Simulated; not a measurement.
# Worked sum: formation energy of CoO (wurtzite, P6₃mc) from the elements

Subject: the formation energy of CoO (wurtzite, P6₃mc) from the elements. Reaction: Co (hcp) + 1/2 O2 (gas) → CoO (wurtzite). Negative: the products are lower in energy. The value is per atom of the solid.

CoO (wurtzite, P6₃mc), 4 atoms in the cell, strained: lattice held at the given values; this is a cell whose start was taken from, or built on, an entry of a structure database, and that this text hasn't matched to a measured one; spin state with PBE: moments up on 1 and down on 1 atoms, net moment 0.0 μB a cell. Conventional cell: a = b = 3.1976 Å, c = 5.2287 Å, α = β = 90.00°, γ = 120.00°.

Co (hcp, P6₃/mmc), 2 atoms in the cell; spin state with PBE: parallel moments, net moment 3.2 μB a cell.

The program with PAW potentials; structures come from PBE relaxations, nuclei static, no net charge. The program runs with its PAW set soft_1. Other levels take these structures. The lattices are those relaxed with PBE or held as stated, so at other levels the solids can be strained, which adds to the spread. A dispersion term (D3(BJ), or D4 for r2SCAN) was computed beside these levels and is taken off wherever the name lacks it. Space groups of crystals are read within 0.01 Å. No Hubbard U is applied. No search over spin orders was made beyond those shown. The state moves with the level: Co (hcp) has a net moment of 3.5 μB with r2SCAN and 3.2 μB with PBE.

Total energies of the cells in eV, at zero smearing width. They compare only within one column; the weights balance every element.

```tsv
cell	atoms	weight	r2SCAN	LDA
CoO (wurtzite)	4	+1	-11399.41605	-11233.09044
Co (hcp)	2	−1	-10263.03979	-10125.43716
O2 (gas)	2	−1	-1131.97288	-1104.71534
```

r2SCAN: (-11399.41605) − (-10263.03979) − (-1131.97288) = -4.403 eV; dividing by 4 atoms gives -1.10 eV/atom.

LDA: (-11233.09044) − (-10125.43716) − (-1104.71534) = -2.938 eV; dividing by 4 atoms gives -0.73 eV/atom.

What follows from the r2SCAN value: A formula unit of CoO has 2 atoms, so it forms with -1.1008 × 2 = -2.202 eV, or -212.5 kJ/mol at 96.485 kJ/mol per eV.
